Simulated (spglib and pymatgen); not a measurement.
**Ag$_{9}$Ge$_{2}$IO$_{8}$ structure problem**

Ag9Ge2IO8: monoclinic, a = 17.9683 Å, b = 7.0111 Å, c = 5.7790 Å, α = 90.00°, β = 105.77°, γ = 90.00°.

Q: Give the spacings of the planes (3 -2 3) and (0 -1 3) and the angle between them.

A: d(3 -2 3) = 1.485 Å, d(0 -1 3) = 1.792 Å, angle between normals 18.1°; both lie in the zone [-1 -3 -1].

Q: Give the spacings of the planes (1 2 -1) and (2 3 -1) and the angle between them.

A: d(1 2 -1) = 2.996 Å, d(2 3 -1) = 2.144 Å, angle between normals 11.4°; both lie in the zone [1 -1 -1].

Q: Compute d for (203) and (1 1 -2) and their interplanar angle.

A: d(203) = 1.719 Å, d(1 1 -2) = 2.656 Å, angle between normals 150.3°; both lie in the zone [-3 7 2].

Structure: Materials Project mp-561034, relaxed with DFT. Analysis: spglib and pymatgen, 0.01 Å.
